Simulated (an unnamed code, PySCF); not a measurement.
The pair A = CH3Cl (SMILES CCl) (first 5 atoms), B = AsH3 (SMILES [AsH3]); geometry from B3LYP-D3(BJ)/def2-TZVP.
(charge 0, multiplicity 1):
```json
[
 {"atom": "C", "x (Å)": "0.2228", "y (Å)": "-0.5619", "z (Å)": "-0.4745"},
 {"atom": "Cl", "x (Å)": "1.7497", "y (Å)": "-0.0213", "z (Å)": "0.2983"},
 {"atom": "H", "x (Å)": "-0.6080", "y (Å)": "-0.1435", "z (Å)": "0.0853"},
 {"atom": "H", "x (Å)": "0.2150", "y (Å)": "-0.2044", "z (Å)": "-1.4997"},
 {"atom": "H", "x (Å)": "0.1924", "y (Å)": "-1.6468", "z (Å)": "-0.4467"},
 {"atom": "As", "x (Å)": "0.0038", "y (Å)": "-0.0806", "z (Å)": "3.5682"},
 {"atom": "H", "x (Å)": "-0.3082", "y (Å)": "-1.3020", "z (Å)": "2.7111"},
 {"atom": "H", "x (Å)": "-0.6233", "y (Å)": "0.8669", "z (Å)": "2.5521"},
 {"atom": "H", "x (Å)": "-1.3130", "y (Å)": "-0.2166", "z (Å)": "4.3324"}
]
```

Correlated levels freeze the cores. Filled d and f shells under p-block atoms count as core. CBS: X⁻³ extrapolation of the correlation energy, Hartree–Fock from the larger set.

Codes used: unnamed code (Gaussian basis) for Hartree–Fock, density functionals and correlated methods; PySCF for the dispersion terms. Each number belongs to the level named beside it.

The monomers are drawn apart, rigid, along the line of their centres of mass. Counterpoise-corrected interaction energies (kcal/mol):

| level | R = 5.214 Å | R = 6.697 Å |
|---|---|---|
| PBE-D3(BJ)/def2-TZVPPD | -0.4766 | -0.0829 |
| wB97M-V/def2-TZVPPD | -0.3691 | -0.0708 |
| CCSD(T)/CBS(def2-SVPD, def2-TZVPPD) | -0.3477 | -0.0670 |

**Question.** R is the distance of the centres of mass. Find the local exponent m of E ∝ R⁻ᵐ between the two points.

**Answer.** 
m = ln(E₁/E₂)/ln(R₂/R₁): PBE-D3(BJ)/def2-TZVPPD 7.0; wB97M-V/def2-TZVPPD 6.6; CCSD(T)/CBS(def2-SVPD, def2-TZVPPD) 6.6. For scale, two fixed dipoles give m = 3, dipole and quadrupole 4, quadrupoles 5, and dispersion or dipole-induced dipole 6 at long range; at these distances several terms mix, and what is left of overlap and damping shifts m, so it need not match one of them.

The unnamed code is a first-principles code.
